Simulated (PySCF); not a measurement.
Gas-phase reaction: 4 SnHCl3 → SnH4 + 3 SnCl4

Method: PySCF energies (xtb for GFN2) plus ideal-gas RRHO corrections (1 bar). † marks an energy on the PBE0/def2-TZVP geometry and frequencies; other levels use their own. MP2 and CCSD(T) freeze the core. All species are closed-shell singlets. Sn: scalar-relativistic def2 core potential, no spin-orbit coupling. SnHCl3: computed as isolated molecules; such fragments, hydroxides, amides, oligomers or adducts are transient or little studied in the gas. MP2 isn't extrapolated to the basis-set limit; its ΔH°(298 K) is 22.0 kJ in def2-SVP and 29.6 kJ in def2-TZVPP. CCSD(T) isn't extrapolated to the basis-set limit; its ΔH°(298 K) is 22.4 kJ in def2-SVP and 30.9 kJ in def2-TZVPP. The harmonic model lacks anharmonicity and excited electronic states, which grow with temperature; levels with a mode under 35 cm⁻¹ are left out. Soft modes under 120 cm⁻¹ make the harmonic entropy rough for SnHCl3, SnCl4.

ΔH° and ΔS° at 298 K: CCSD(T)/def2-SVP† 22 kJ, -50 J/K; GFN2-xTB 6 kJ, -50 J/K; HF/def2-TZVP† 52 kJ, -50 J/K; MP2/def2-SVP† 22 kJ, -50 J/K; MP2/def2-TZVPP† 30 kJ, -50 J/K; PBE/def2-SVP 35 kJ, -49 J/K.

With the heat capacities included, give log10 K (1 bar) at 600, 1000, 1800, 2000, 2500 K from CCSD(T)/def2-SVP†, GFN2-xTB, HF/def2-TZVP†, MP2/def2-SVP†, MP2/def2-TZVPP†, PBE/def2-SVP.


```tsv
T (K)	CCSD(T)/def2-SVP†	GFN2-xTB	HF/def2-TZVP†	MP2/def2-SVP†	MP2/def2-TZVPP†	PBE/def2-SVP
600	-4.6	-3.3	-7.1	-4.5	-5.2	-5.6
1000	-3.8	-3.2	-5.3	-3.8	-4.2	-4.4
1800	-3.3	-3.3	-4.1	-3.2	-3.5	-3.6
2000	-3.2	-3.3	-4.0	-3.2	-3.4	-3.5
2500	-3.1	-3.3	-3.7	-3.1	-3.2	-3.3
```
